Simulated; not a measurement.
# Habitual settings against a tight run: SbPd3 (P1, 8 atoms in the cell)

Self-consistent single point.

```yaml
crystal:
  lattice:
    - [5.69874, 0.00000, 0.00000]
    - [-2.84937, 4.93525, 0.00000]
    - [0.00000, 0.00000, 4.63684]
  atoms:
    - { symbol: Sb, position: [0.67598, 0.34537, 0.25236] }
    - { symbol: Sb, position: [0.32690, 0.66439, 0.74775] }
    - { symbol: Pd, position: [0.31311, 0.15335, 0.74428] }
    - { symbol: Pd, position: [0.68424, 0.84028, 0.25033] }
    - { symbol: Pd, position: [0.15825, 0.32791, 0.25390] }
    - { symbol: Pd, position: [0.82382, 0.65844, 0.74704] }
    - { symbol: Pd, position: [0.84182, 0.17026, 0.74689] }
    - { symbol: Pd, position: [0.17588, 0.83999, 0.25745] }
```

Method: PBEsol, PAW files made with PBE (plane waves).

Base settings: basis.ecutwfc = 420 eV; kpoints.mp_grid.grid = 4 4 4; hamiltonian.xc = pbesol; hamiltonian.pseudopotentials = {kind: paw} (the program's default PAW files); scf.occupations.method = cold; scf.occupations.width = 0.1 eV.

Tight run (finer mesh or higher cutoff; not a proven limit): basis.ecutwfc: 420 eV → 590 eV; kpoints.mp_grid.grid: 4 4 4 → 6 6 6; scf.convergence.dr2_threshold: default (1e-07 eV) → 1e-09 eV. It gave Fermi level (on the code's own zero) 18.76 eV; pressure -3.51 GPa; largest force (vector length) 0.764 eV/Å.

Quick runs, as changes from the base:
- A: the base itself
- B: hamiltonian.xc: pbesol → lda; scf.convergence.dr2_threshold: default (1e-07 eV) → 0.001 eV [LDA (PW92)]
- C: basis.ecutwfc: 420 eV → 295 eV; scf.occupations.width: 0.1 eV → 0.2 eV; kpoints.mp_grid.shift: default → 0.5 0.5 0.5
- D: basis.ecutwfc: 420 eV → 335 eV; kpoints.mp_grid.grid: 4 4 4 → 2 2 2; scf.occupations.method: cold → gaussian; scf.occupations.width: 0.1 eV → 0.5 eV; scf.convergence.dr2_threshold: default (1e-07 eV) → 0.001 eV

Energies are extrapolated to zero smearing width, which holds to low order in the width alone.

Dashes: energy of B, another energy zero.

† marks runs with another functional, U, potentials or spin treatment: their distance from the tight run is not a convergence error alone.

The count of work is k-points × plane waves × bands × iterations; it is no time. 

Pressures in the table are the program's without its Pulay estimate, at a fixed set of plane waves; the tight run's value above holds the estimate.

The starting cell comes from a database of computed structures (which also holds hypothetical and non-ambient phases and stackings), without a prior relaxation at this level. Its atoms were displaced at random from the sites of space group no. 194. Spin polarisation is off. In the base run, with a pressure of about -4 GPa the cell is away from its equilibrium volume at this level. Without a gap this mesh is coarse (it stands for a supercell whose shortest vector is 19 Å).

| run | energy less tight (meV/atom) | pressure less tight (GPa) | largest miss in a force vector (eV/Å) | count of work / tight |
|---|---|---|---|---|
| A | 6.6 | -0.15 | 0.059 | 0.16 |
| B† | – | -4.51 | 0.090 | 0.10 |
| C | 141.6 | -13.85 | 0.053 | 0.081 |
| D | 6.6 | -1.74 | 0.208 | 0.017 |

Among the runs at the tight run's level, the energy misses run from 6.6 to 141.6 meV/atom.

Left out of this page: 2 runs of the series outside the window shown, repeating another row's setting, or not comparable.

Keys are those of the program.
